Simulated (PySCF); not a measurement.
Gas-phase reaction: 4 GaH₃ + 3 C₄H₈ (trans-2-butene) ⇌ 4 Ga(CH₃)₃

Computed with PySCF and rigid-rotor harmonic-oscillator thermochemistry at 1 bar. † marks an energy on the PBE0/def2-TZVP geometry and frequencies; other levels use their own. MP2 freezes the core. 6-31G* has spherical d functions here. All species are closed-shell singlets. Ga: all electrons, no relativistic terms. Methyl groups turn as free rotors in Ga(CH₃)₃. GaH₃: computed as isolated molecules; such fragments, hydroxides, amides, oligomers or adducts are transient or little studied in the gas. MP2 isn't extrapolated to the basis-set limit; its ΔH°(298 K) is -549.6 kJ in def2-SVP and -680.7 kJ in def2-TZVPP. The harmonic model lacks anharmonicity and excited electronic states, which grow with temperature; levels with a mode under 35 cm⁻¹ are left out. Internal rotation in C₄H₈ (trans-2-butene) is treated as a harmonic vibration of one conformer, which makes the entropy rough.

ΔH° and ΔS° at 298 K: HF/6-31G* -421 kJ, -331 J/K; M06-2X/def2-TZVP† -655 kJ, -325 J/K; MP2/def2-TZVPP† -681 kJ, -325 J/K; PBE0/def2-QZVP† -600 kJ, -325 J/K; PBE0/def2-SVP† -558 kJ, -325 J/K.

Problem. With the heat capacities included, give log10 K (1 bar) at 800, 1400, 1800, 2000, 2500 K from HF/6-31G*, M06-2X/def2-TZVP†, MP2/def2-TZVPP†, PBE0/def2-QZVP†, PBE0/def2-SVP†.

Solution. 
| T (K) | HF/6-31G* | M06-2X/def2-TZVP† | MP2/def2-TZVPP† | PBE0/def2-QZVP† | PBE0/def2-SVP† |
|---|---|---|---|---|---|
| 800 | 10.3 | 26.0 | 27.7 | 22.4 | 19.6 |
| 1400 | -1.6 | 7.6 | 8.5 | 5.5 | 3.9 |
| 1800 | -5.3 | 2.0 | 2.7 | 0.4 | -0.8 |
| 2000 | -6.6 | 0.0 | 0.7 | -1.4 | -2.5 |
| 2500 | -8.9 | -3.5 | -3.0 | -4.7 | -5.6 |
